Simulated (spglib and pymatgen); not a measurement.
# Ce(SiNi)2: a form to analyse

Consider the following.

```xyz
5
Lattice="-2.0164 2.0164 4.7255 2.0164 -2.0164 4.7255 2.0164 2.0164 -4.7255" Properties=species:S:1:pos:R:3 pbc="T T T"
Ce     0.0000     0.0000     0.0000
Si     0.0000     0.0000     5.9507
Si     0.0000     0.0000     3.5003
Ni     2.0164     0.0000     2.3627
Ni     0.0000     2.0164     2.3627
```

Determine the space group and list the independent atoms.

Tetragonal, point group 4/mmm, Pearson symbol tI10; the primitive cell holds 5 atoms. Sites, in one of the equivalent choices of origin:

Space group I4/mmm (No. 139); a = b = 4.0328 Å, c = 9.4510 Å, α = β = γ = 90.00°

```
atom  site  symmetry       x       y       z
----  ----  --------  ------  ------  ------
Ce      2a     4/mmm  0.0000  0.0000  0.0000
Si      4e       4mm  0.0000  0.0000  0.3704
Ni      4d      -4m2  0.0000  0.5000  0.2500
```

Structure: Materials Project mp-4537, relaxed with DFT. Analysis: spglib and pymatgen, 0.01 Å.
